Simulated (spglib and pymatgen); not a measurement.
Input:

```yaml
crystal:
  lattice:
    - [4.94743, 0.00000, 0.00000]
    - [0.00000, 4.94743, 0.00000]
    - [0.00000, 0.00000, 4.94091]
  atoms:
    - { symbol: K, position: [0.50000, 0.50000, 0.00000] }
    - { symbol: K, position: [0.00000, 0.00000, 0.50000] }
    - { symbol: F, position: [0.86179, 0.86179, 0.00000] }
    - { symbol: F, position: [0.13821, 0.13821, 0.00000] }
    - { symbol: F, position: [0.63821, 0.36179, 0.50000] }
    - { symbol: F, position: [0.36179, 0.63821, 0.50000] }
```

### Question
Determine the space group and list the independent atoms.

### Answer
Tetragonal, point group 4/mmm, Pearson symbol tP6, rutile structure; the primitive cell holds 6 atoms. Sites, in one of the equivalent choices of origin:

Space group P4₂/mnm (No. 136); a = 4.947 Å, b = 4.947 Å, c = 4.941 Å, α = 90.00°, β = 90.00°, γ = 90.00°

```tsv
atom	site	symmetry	x	y	z
K	2b	m.mm	0.0000	0.0000	0.5000
F	4f	m.2m	0.1382	0.1382	0.0000
```

Coordinates from mp-976802 of the Materials Project (computed, not measured). By spglib and pymatgen, symprec 0.01 Å.
